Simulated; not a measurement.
# Stack of Sc2NOF MXene under Ta2COF MXene, unshifted in a perpendicular field, part 2 of 3

What dipole does a perpendicular field induce in the stack of Sc2NOF MXene under Ta2COF MXene, unshifted? A positive field points along +c.

Plane-wave DFT, LDA, built-in PAW.

So far. Step 2 (Relaxation): The lattice constant a goes from 3.190 to 3.139 Å.

**3. Single point, field 0, start network**

A sawtooth potential applies the field, turning back in the middle of the vacuum. With the dipole correction the typed value is the field outside the slab. The induced dipole is small, so the SCF threshold is tight.

The cell differs from the one that the last finished run ended in (c 55.419 → 29.275 Å).

Input file input.yaml:

```yaml
crystal:
  lattice:
    - [3.1385383043, 0.0, 0.0]
    - [-1.5692691522, 2.7180539023, 0.0]
    - [0.0, 0.0, 29.2751676591]
  atoms:
    - { symbol: F, position: [0.3333333333, 0.6666666667, 0.3074277867] }
    - { symbol: Sc, position: [0.6666666667, 0.3333333333, 0.3468866248] }
    - { symbol: "N", position: [0.0, 0.0, 0.3828211776] }
    - { symbol: Sc, position: [0.3333333333, 0.6666666667, 0.4356367141] }
    - { symbol: O, position: [0.6666666667, 0.3333333333, 0.461109768] }
    - { symbol: F, position: [0.3333333333, 0.6666666667, 0.5317314216] }
    - { symbol: Ta, position: [0.6666666667, 0.3333333333, 0.5779559315] }
    - { symbol: C, position: [0.0, 0.0, 0.6154924205] }
    - { symbol: Ta, position: [0.3333333333, 0.6666666667, 0.6569909692] }
    - { symbol: O, position: [0.6666666667, 0.3333333333, 0.6925722133] }
kpoints:
  mp_grid: { grid: [18, 18, 1] }
  band_path:
    path: [[0, 0, 0], [0.5, 0, 0], [0.33333333, 0.33333333, 0], [0, 0, 0]]
    npoints: 16
hamiltonian:
  xc: lda
scf:
  occupations: { method: fermi_dirac, width: 0.02585 }
  convergence: { dr2_threshold: 1.0e-10 }
efield:
  axis: 3
  dipole_correction: true
  ramp_position: 0.97
  ramp_width: 0.06
  amplitude: 0
output:
  dos: { projected: true, e_range: [-6, 5] }
  bader: true
  write_potential: true
  write_density: true
  volumetric_format: npy
  elf: true
```

On the command line:

```
$ dft run input.yaml --threads 4 --pin off --max-ram 12288MiB --backend cpu --events-out ev --progress --plain --runs-dir out
```

Numbers of over 12 decimals in the logs are rounded to 6 here.

The program printed:

```text
[...]
Crystal: 10 atoms, lattice volume = 249.738 Å³
Basis set: ecut = 420 eV, 4813 PW (Γ)
Bands: 52, of which v1, the nominal top of the filled ones, is band 42 counted from 1 (41 counted from 0)
Symmetry: 6 space group operations
[...]
k-points: 37 of 324 (time reversal used)
[...]
SCF iter   1: F=—  HF=-26871.230285 eV  |F-HF|=—  |Δ(HF+E_count)|=         —  Δρ=1.29e-2  dr2=7.81e-1  ethr=1.77e-3  p=-0.025 e·Å  D=-1.79e-2 V/Å  ΔV_dip=0.52 eV  dr2_dipole=1.30e-1  V_vac-E_F(+/−)=5.93/5.41 eV  ⟨swp⟩=8.2  Hψ=8750  notcnv=0  defer=14
efield: sawtooth ramp at fractional position 0.9700 (set: `efield.ramp_position`, or a place that a band, a saddle search or an elastic batch's reference lends), width 0.0600; the density the first Hamiltonian is built on has a dipole p = -0.025 e·Å; the dipole correction subtracts the counter field D = -1.79e-2 V/Å, which shifts the + side's vacuum level by +0.52 eV against the − side's; the planar-averaged density in the ramp window peaks in size at 1.2e-5 e/Å³
[...]
SCF iter   2: F=—  HF=-26873.795383 eV  |F-HF|=—  |Δ(HF+E_count)|=    2.57e0  Δρ=5.22e-2  dr2=2.03e2  ethr=9.41e-4  p=-0.255 e·Å  D=-1.85e-1 V/Å  ΔV_dip=5.40 eV  dr2_dipole=9.03e1  V_vac-E_F(+/−)=7.37/1.97 eV  ⟨swp⟩=5.1  Hψ=4084  notcnv=0  defer=181  recentre
[...]
SCF iter  37: F=-26871.034826 eV  HF=-26871.034826 eV  |F-HF|=1.20e-10  |Δ(HF+E_count)|=  2.91e-11  Δρ=7.25e-8  dr2=4.15e-11  ethr=1.00e-12  p=-0.122 e·Å  D=-8.81e-2 V/Å  ΔV_dip=2.58 eV  dr2_dipole=1.81e-11  V_vac-E_F(+/−)=5.77/3.19 eV  ⟨swp⟩=13.6  Hψ=7814  notcnv=0
SCF 1 converged in 37 iterations: F = -26871.034826 eV  dr2 = 4.15e-11
[...]
NSCF: frozen V_eff on 49 k-points
efield: sawtooth ramp at fractional position 0.9700 (kept from the solve that this one continues, or follows in the run), width 0.0600; the density the first Hamiltonian is built on has a dipole p = -0.122 e·Å; the dipole correction subtracts the counter field D = -8.81e-2 V/Å, which shifts the + side's vacuum level by +2.58 eV against the − side's; the planar-averaged density in the ramp window peaks in size at 2.7e-6 e/Å³
[...]
SCF converged after 37 iterations
Free energy (F): -26871.034826 eV
[...]
Internal energy: -26871.030393 eV  (E = F + TS)
E sigma→0 (E₀):  -26871.032609 eV
Entropy (-TS):   -0.004432 eV (-0.443 meV/atom)
Fermi energy:    3.963288 eV
Dipole field:    D = -0.088063 V/Å  (p = -0.121539 e·Å, saw-weighted, corrected)
Work function:   Φ+ = 5.7726 eV   Φ− = 3.1945 eV
Levels:          The Fermi level and band energies are counted from a zero that moves with the ramp; work functions are not
[...]
--- Band table (eV; the first three rows and the last of 37) ---
  k-point 0: bands = [... 38 lower, 0.4840, 0.4840, 2.9371, 2.9371, 3.9262, 4.8069, 4.8069, 5.1331, ... 6 higher]
  k-point 1: bands = [... 38 lower, 0.4447, 0.4608, 2.8598, 3.0128, 3.9723, 4.7346, 4.8466, 5.2013, ... 6 higher]
  k-point 2: bands = [... 38 lower, 0.3982, 0.4372, 2.6717, 3.2301, 4.0237, 4.5988, 4.9604, 5.2956, ... 6 higher]
  k-point 36: bands = [... 38 lower, -0.3385, 0.2922, 3.6742, 3.9852, 4.6479, 4.9678, 5.1434, 5.4762, ... 6 higher]
--- Bader charges: 10 sites ---
  site symbol  charge [e]  shift [e]
     0      F     -0.7801     0.0001
     1     Sc      1.8504     0.0010
     2      N     -1.7180     0.0008
     3     Sc      1.8720     0.0021
     4      O     -1.2227     0.0024
     5      F     -0.7827     0.0010
     6     Ta      1.7429     0.0014
     7      C     -1.9070     0.0016
     8     Ta      2.1403     0.0001
     9      O     -1.1952     0.0011
  estimated error of the sums over rays = 8.9e-4 e
```

It took 76 s on 4 threads of Arm Neoverse V1, shared host; peak memory 0.98 GiB.

This step gave:

```
energy at zero smearing        : -26871.0326 eV
work function, upper face      : 5.773 eV
work function, lower face      : 3.195 eV
dipole along the normal        : -0.1215 e·Å
step between the vacuum levels : 2.578 eV
```

Running mean over a fixed 2.8 Å (it still follows the layers) of the planar mean; the ramp of the sawtooth is left out. Table of electron's electrostatic potential energy less the Fermi level by z:

```
z (Å)  electron's electrostatic potential energy less the Fermi level (eV)
    4                                                                 3.19
    5                                                                 3.19
    6                                                                 3.19
    7                                                                 3.00
    8                                                               -0.270
    9                                                                -6.14
   10                                                                -10.6
   11                                                                -10.0
   12                                                                -10.3
   13                                                                -8.24
   14                                                                -5.16
   15                                                                -2.97
   16                                                                -8.85
   17                                                                -12.8
   18                                                                -14.8
   19                                                                -13.2
   20                                                                -8.71
   21                                                               -0.711
   22                                                                 4.90
   23                                                                 5.75
   24                                                                 5.77
   25                                                                 5.77
   26                                                                 5.77
```

The density of states has structure finer than the step of the table below, so its rows give means over 0.2 eV, whole bins alone (the curve runs from -6 to 1.99 eV). Peaks (eV: height): -5.94: 14.7, -5.53: 30.9, -5.28: 16.1, -4.54: 13.0, -3.93: 17.7, -3.71: 15.9, 1.94: 11.6.

Density of states against energy, zero at the Fermi level; means over each step:

energy (eV), density of states (states/eV a cell) and a bar:
```
     -5.8        6.4 #################
     -5.6        8.3 ######################
     -5.4        9.9 ##########################
     -5.2        6.9 ##################
     -5.0        7.7 ####################
     -4.8        6.5 #################
     -4.6        8.2 #####################
     -4.4        3.5 #########
     -4.2        5.0 #############
     -4.0        9.7 #########################
     -3.8       11.5 ##############################
     -3.6        7.9 #####################
     -3.4        0.3 #
     -3.2        0.0 
     -3.0        0.0 
     -2.8        0.0 
     -2.6        0.0 
     -2.4        0.0 
     -2.2        0.0 
     -2.0        1.8 #####
     -1.8        1.7 ####
     -1.6        1.6 ####
     -1.4        1.9 #####
     -1.2        1.5 ####
     -1.0        0.9 ##
     -0.8        1.7 ####
     -0.6        1.3 ###
     -0.4        1.0 ###
     -0.2        0.9 ##
      0.0        2.6 #######
      0.2        4.1 ###########
      0.4        3.9 ##########
      0.6        3.6 #########
      0.8        2.7 #######
      1.0        3.7 ##########
      1.2        3.5 #########
      1.4        3.9 ##########
      1.6        5.2 ##############
      1.8        6.6 #################
```

Projected DOS per atom over height of the atomic layer and energy from the Fermi level. Layers: F Sc N Sc O F Ta C Ta O from below.

Values in states/eV, 22 rows by 10 columns, each cell a mean:
```
0.09 1.93 0.13 0.57 0.03 0.11 1.99 0.21 1.72 0.13
0.10 1.79 0.13 0.50 0.04 0.06 0.90 0.08 0.51 0.03
0.09 1.81 0.13 0.52 0.05 0.05 0.65 0.06 0.22 0.02
0.07 1.48 0.09 0.36 0.06 0.06 0.65 0.05 0.20 0.02
0.09 1.74 0.15 0.37 0.12 0.08 0.75 0.06 0.26 0.05
0.03 0.81 0.11 0.17 0.10 0.08 0.86 0.08 0.37 0.10
0.00 0.00 0.00 0.00 0.00 0.05 0.55 0.05 0.26 0.06
0.00 0.00 0.00 0.00 0.00 0.06 0.74 0.07 0.49 0.11
0.00 0.00 0.00 0.00 0.00 0.06 0.57 0.08 0.35 0.12
0.00 0.00 0.00 0.00 0.00 0.08 0.81 0.13 0.46 0.29
0.00 0.00 0.00 0.00 0.00 0.04 0.60 0.14 0.41 0.51
0.00 0.00 0.00 0.00 0.00 0.00 0.13 0.05 0.11 0.19
0.00 0.00 0.00 0.00 0.00 0.00 0.00 0.00 0.00 0.00
0.00 0.00 0.00 0.00 0.00 0.00 0.00 0.00 0.00 0.00
0.00 0.00 0.00 0.00 0.00 0.00 0.00 0.00 0.00 0.00
0.20 0.78 3.25 0.26 1.86 0.14 0.40 0.53 0.14 1.01
0.10 0.49 2.05 0.28 1.51 0.19 0.66 1.21 0.31 1.81
0.06 0.25 0.71 0.17 0.49 0.10 0.39 0.68 0.42 1.42
0.11 0.51 1.52 0.64 1.59 0.11 0.37 0.53 0.32 1.01
0.07 0.30 1.21 0.78 2.07 0.17 0.53 0.93 0.56 0.86
0.07 0.26 1.03 1.07 3.06 0.24 0.64 1.07 0.75 0.78
0.10 0.19 0.63 0.39 0.75 0.27 0.40 1.12 1.29 1.78
```
Columns: height of the atomic layer (Å) from 9 to 20.3 (not evenly spaced); rows upwards: energy from the Fermi level (eV) from -5.96 to 1.96.

The electronic bands at the labelled points (eV, zero at the Fermi level):

| point | band 38 | band 39 | band 40 | band 41 | band 42 | band 43 | band 44 | band 45 |
| --- | --- | --- | --- | --- | --- | --- | --- | --- |
| Γ | -3.60 | -3.48 | -3.48 | -1.03 | -1.03 | -0.04 | 0.84 | 0.84 |
| halfway | -3.79 | -3.77 | -3.65 | -1.84 | 0.24 | 0.32 | 0.33 | 1.35 |
| M | -4.07 | -3.88 | -3.84 | -2.07 | 0.05 | 1.68 | 2.13 | 2.26 |
| halfway | -4.14 | -4.01 | -3.72 | -1.52 | 0.36 | 0.96 | 1.59 | 1.70 |
| K | -4.45 | -4.30 | -3.67 | -0.29 | 0.02 | 0.68 | 1.00 | 1.18 |
| halfway | -3.85 | -3.72 | -3.62 | -1.15 | -0.96 | 0.56 | 0.84 | 1.44 |
| Γ | -3.60 | -3.48 | -3.48 | -1.03 | -1.03 | -0.04 | 0.84 | 0.84 |

ELF in the ca plane at fractional y = 0.333, with atoms of Sc and O and Ta within 0.2 Å of it. It is the smooth field of the valence electrons, not physical close to the nuclei.

Values, 5 rows by 16 columns, each cell a mean:
```
0.15 0.63 0.59 0.06 0.32 0.54 0.33 0.22 0.70 0.59 0.08 0.00 0.00 0.00 0.00 0.00
0.24 0.64 0.71 0.07 0.49 0.43 0.27 0.33 0.61 0.74 0.15 0.00 0.00 0.00 0.00 0.00
0.16 0.62 0.59 0.07 0.33 0.54 0.32 0.22 0.69 0.60 0.08 0.00 0.00 0.00 0.00 0.00
0.21 0.19 0.13 0.29 0.22 0.31 0.50 0.25 0.21 0.14 0.01 0.00 0.00 0.00 0.00 0.00
0.21 0.16 0.11 0.29 0.21 0.32 0.51 0.24 0.19 0.12 0.01 0.00 0.00 0.00 0.00 0.00
```
Columns run along c (16.0 Å, from fractional 0.40 to 0.95 of the cell), rows up along a (3.1 Å). Atoms in or near the plane, at fractional coordinates: O at (0.46, 0.67), Ta at (0.58, 0.67), O at (0.69, 0.67).

Electrostatic potential energy in the ca plane at fractional y = 0.333, with atoms of Sc and O and Ta within 0.2 Å of it. With pseudopotentials it is smooth inside the atoms' cores, unlike the true potential.

Ten even steps from '0' (-45 eV) to '9' (9 eV), each cell a mean:
```
88887799999863236888778789999999999999999999
99861159998730003788884127999999999999999999
99840039998620001688882005999999999999999999
99862269998730003788885237999999999999999999
88887899999864346888778889999999999999999999
87767899999887778876557899999999999999999999
87667899999888888876556899999999999999999999
88777899999887778887667899999999999999999999
```
Columns run along c (16.0 Å, from fractional 0.40 to 0.95 of the cell; values clipped at the 3rd and 97th percentile), rows up along a (3.1 Å). Atoms in or near the plane, at fractional coordinates: O at (0.46, 0.67), Ta at (0.58, 0.67), O at (0.69, 0.67).

Valence density in the ca plane at fractional y = 0.333, with atoms of Sc and O and Ta within 0.2 Å of it. It is the smooth field of the valence electrons, not physical close to the nuclei.

Values in e/Å³, 5 rows by 16 columns, each cell a mean:
```
1.8 1.2 0.2 0.6 1.5 0.1 0.3 2.4 1.0 0.3 1.0 1.1 0.0 0.0 0.0 0.0
4.6 3.2 0.1 1.6 4.6 0.2 0.5 4.0 1.9 0.2 2.7 3.5 0.1 0.0 0.0 0.0
1.9 1.3 0.2 0.7 1.6 0.1 0.3 2.5 1.0 0.3 1.1 1.2 0.0 0.0 0.0 0.0
0.2 0.4 0.3 0.4 0.2 0.1 0.3 0.3 0.5 0.6 0.5 0.1 0.0 0.0 0.0 0.0
0.2 0.4 0.3 0.4 0.2 0.1 0.3 0.3 0.5 0.6 0.5 0.1 0.0 0.0 0.0 0.0
```
Columns run along c (16.0 Å, from fractional 0.32 to 0.87 of the cell), rows up along a (3.1 Å). Atoms in or near the plane, at fractional coordinates: Sc at (0.35, 0.67), O at (0.46, 0.67), Ta at (0.58, 0.67), O at (0.69, 0.67).

The work function of the upper face is 5.77 eV.

**4. Atoms held, field 0.03 V/Å**

input.yaml: that of step 3 with these lines changed.

```diff
@@ -31,6 +31,4 @@
   ramp_width: 0.06
-  amplitude: 0
+  amplitude: 0.03
 output:
-  dos: { projected: true, e_range: [-6, 5] }
-  bader: true
   write_potential: true
@@ -38,2 +36 @@
   volumetric_format: npy
-  elf: true
```

The program printed:

```text
[...]
Crystal: 10 atoms, lattice volume = 249.738 Å³
Basis set: ecut = 420 eV, 4813 PW (Γ)
Bands: 52, of which v1, the nominal top of the filled ones, is band 42 counted from 1 (41 counted from 0)
Symmetry: 6 space group operations
[...]
k-points: 37 of 324 (time reversal used)
[...]
k-point 0: bands = [... 38 lower, 0.4855, 0.4855, 2.9421, 2.9421, 3.9316, 4.8081, 4.8081, 5.1249, ... 6 higher]
  k-point 1: bands = [... 38 lower, 0.4473, 0.4623, 2.8648, 3.0178, 3.9778, 4.7348, 4.8478, 5.1963, ... 6 higher]
  k-point 2: bands = [... 38 lower, 0.3998, 0.4424, 2.6769, 3.2350, 4.0291, 4.5987, 4.9616, 5.2955, ... 6 higher]
  k-point 36: bands = [... 38 lower, -0.3290, 0.2952, 3.6791, 3.9901, 4.6527, 4.9688, 5.1436, 5.4773, ... 6 higher]
[key lines of the parts left out:]
SCF converged after 16 iterations
Free energy (F): -26871.031430 eV
Fermi energy:    3.967441 eV
Dipole field:    D = -0.075963 V/Å  (p = -0.104840 e·Å, saw-weighted, corrected)
```

Wall time 38 s (4 threads); peak memory 0.92 GiB.

The dipole is -0.105 e·Å, 0.0167 e·Å from its value without field.

**5. Atoms held, field -0.03 V/Å**

input.yaml: that of step 4 with these lines changed.

```diff
@@ -31,3 +31,3 @@
   ramp_width: 0.06
-  amplitude: 0.03
+  amplitude: -0.03
 output:
```

The program printed:

```text
[...]
Crystal: 10 atoms, lattice volume = 249.738 Å³
Basis set: ecut = 420 eV, 4813 PW (Γ)
Bands: 52, of which v1, the nominal top of the filled ones, is band 42 counted from 1 (41 counted from 0)
Symmetry: 6 space group operations
[...]
k-points: 37 of 324 (time reversal used)
[...]
k-point 0: bands = [... 38 lower, 0.4827, 0.4827, 2.9319, 2.9319, 3.9205, 4.8058, 4.8058, 5.1409, ... 6 higher]
  k-point 1: bands = [... 38 lower, 0.4423, 0.4595, 2.8546, 3.0077, 3.9666, 4.7344, 4.8455, 5.2060, ... 6 higher]
  k-point 2: bands = [... 38 lower, 0.3968, 0.4320, 2.6664, 3.2250, 4.0180, 4.5990, 4.9593, 5.2956, ... 6 higher]
  k-point 36: bands = [... 38 lower, -0.3483, 0.2893, 3.6691, 3.9801, 4.6430, 4.9669, 5.1433, 5.4753, ... 6 higher]
[key lines of the parts left out:]
SCF converged after 15 iterations
Free energy (F): -26871.038722 eV
Fermi energy:    3.958902 eV
Dipole field:    D = -0.100139 V/Å  (p = -0.138207 e·Å, saw-weighted, corrected)
```

It took 36 s on 4 threads; peak memory 0.93 GiB.

The dipole is -0.138 e·Å, -0.0167 e·Å from its value without field.

**6. Atoms held, field 0.15 V/Å**

input.yaml: that of step 5 with these lines changed.

```diff
@@ -29,5 +29,5 @@
   dipole_correction: true
-  ramp_position: 0.97
-  ramp_width: 0.06
-  amplitude: -0.03
+  ramp_position: 0.944
+  ramp_width: 0.1151
+  amplitude: 0.15
 output:
```

The program printed:

```text
[...]
Crystal: 10 atoms, lattice volume = 249.738 Å³
Basis set: ecut = 420 eV, 4813 PW (Γ)
Bands: 52, of which v1, the nominal top of the filled ones, is band 42 counted from 1 (41 counted from 0)
Symmetry: 6 space group operations
[...]
k-points: 37 of 324 (time reversal used)
[...]
k-point 0: bands = [... 38 lower, 0.4841, 0.4841, 2.9524, 2.9524, 3.9437, 4.8060, 4.8060, 5.0781, ... 6 higher]
  k-point 1: bands = [... 38 lower, 0.4512, 0.4611, 2.8751, 3.0279, 3.9901, 4.7280, 4.8456, 5.1632, ... 6 higher]
  k-point 2: bands = [... 38 lower, 0.3990, 0.4558, 2.6878, 3.2449, 4.0412, 4.5906, 4.9592, 5.2851, ... 6 higher]
  k-point 36: bands = [... 38 lower, -0.3003, 0.2997, 3.6891, 3.9999, 4.6620, 4.9656, 5.1374, 5.4745, ... 6 higher]
[key lines of the parts left out:]
SCF converged after 16 iterations
Free energy (F): -26871.022861 eV
Fermi energy:    3.974264 eV
Dipole field:    D = -0.027496 V/Å  (p = -0.037949 e·Å, saw-weighted, corrected)
```

Elapsed: 38 s, on 4 threads; peak memory 0.92 GiB; 2.5 min of CPU time.

The dipole is -0.0379 e·Å, 0.0836 e·Å from its value without field.

**7. Single point, field 0.25 V/Å**

input.yaml: that of step 6 with these lines changed.

```diff
@@ -31,3 +31,3 @@
   ramp_width: 0.1151
-  amplitude: 0.15
+  amplitude: 0.25
 output:
```

The program printed:

```text
[...]
Crystal: 10 atoms, lattice volume = 249.738 Å³
Basis set: ecut = 420 eV, 4813 PW (Γ)
Bands: 52, of which v1, the nominal top of the filled ones, is band 42 counted from 1 (41 counted from 0)
Symmetry: 6 space group operations
[...]
k-points: 37 of 324 (time reversal used)
[...]
k-point 0: bands = [... 38 lower, 0.4875, 0.4875, 2.9635, 2.9635, 3.9564, 4.8088, 4.8088, 5.0319, ... 6 higher]
  k-point 1: bands = [... 38 lower, 0.4600, 0.4646, 2.8864, 3.0390, 4.0030, 4.7255, 4.8483, 5.1301, ... 6 higher]
  k-point 2: bands = [... 38 lower, 0.4028, 0.4713, 2.6995, 3.2558, 4.0540, 4.5876, 4.9618, 5.2758, ... 6 higher]
  k-point 36: bands = [... 38 lower, -0.2738, 0.3077, 3.7000, 4.0108, 4.6724, 4.9673, 5.1368, 5.4766, ... 6 higher]
[key lines of the parts left out:]
SCF converged after 16 iterations
Free energy (F): -26871.021857 eV
Fermi energy:    3.982426 eV
Dipole field:    D = 0.012962 V/Å  (p = 0.017889 e·Å, saw-weighted, corrected)
```

It took 37 s on 4 threads; peak memory 0.92 GiB.

The dipole is 0.0179 e·Å, 0.139 e·Å from its value without field.

**8. Atoms held, field -0.25 V/Å**

input.yaml: that of step 7 with these lines changed.

```diff
@@ -31,4 +31,6 @@
   ramp_width: 0.1151
-  amplitude: 0.25
+  amplitude: -0.25
 output:
+  dos: { projected: true, e_range: [-6, 5] }
+  bader: true
   write_potential: true
@@ -36 +38,2 @@
   volumetric_format: npy
+  elf: true
```

The program printed:

```text
[...]
Crystal: 10 atoms, lattice volume = 249.738 Å³
Basis set: ecut = 420 eV, 4813 PW (Γ)
Bands: 52, of which v1, the nominal top of the filled ones, is band 42 counted from 1 (41 counted from 0)
Symmetry: 6 space group operations
[...]
k-points: 37 of 324 (time reversal used)
[...]
--- Bader charges: 10 sites ---
  site symbol  charge [e]  shift [e]
     0      F     -0.7754     0.0001
     1     Sc      1.8563     0.0010
     2      N     -1.7176     0.0008
     3     Sc      1.8722     0.0021
     4      O     -1.2230     0.0024
     5      F     -0.7824     0.0010
     6     Ta      1.7438     0.0014
     7      C     -1.9072     0.0016
     8     Ta      2.1360     0.0001
     9      O     -1.2026     0.0011
  estimated error of the sums over rays = 8.4e-4 e
[key lines of the parts left out:]
SCF converged after 17 iterations
Free energy (F): -26871.082477 eV
Fermi energy:    3.909251 eV
Dipole field:    D = -0.187413 V/Å  (p = -0.258657 e·Å, saw-weighted, corrected)
```

Elapsed: 61 s, on 4 threads; peak memory 0.96 GiB.

The dipole is -0.259 e·Å, -0.137 e·Å from its value without field.

(Continued in part 3 of 3.)

[Logs are printed without paths, hosts, clocks, repeated set-up lines and the standing remarks that a program may print on its own settings, such as how far it seeks lower states.]

[Hosts, paths, dates, database ids (printed as entryN), source tags and the programs' standing remarks are cut or masked in the printed files.]

[Maps of the electrostatic potential energy from the program leave out the sawtooth potential of an applied field or a dipole correction, so their vacuum need not be flat; planar profiles and work functions include it.]

[The density of states shown here was stored with 400 of the rows of the run's finer table, so its peaks can read low, often by over a quarter, or be missed, and its means over a window can be off by a tenth or more.]
